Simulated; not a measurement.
Input:

Input for the program:
```yaml
crystal:
  periodic: [false, false, false]
  atoms:
    - {symbol: Bi, position_ang: [0.18917838, 0.11713420, -0.42168180]}
    - {symbol: Cl, position_ang: [0.61899321, -1.96641445, 1.04748362]}
    - {symbol: Cl, position_ang: [-1.54262884, 1.39452393, 1.01131577]}
basis:
  gaussian:
    orbitals: def2-SVPD
total_charge: -1
magnetization: {spin_polarized: false}
correlation: {method: ccsd_t, electrons: outside_noble_gas}
output: {forces: true}
```

**Question.** What final total energy does it print?

**Answer.** -1132.82718 Eh (CCSD(T)/def2-SVPD). The basis has 86 functions.
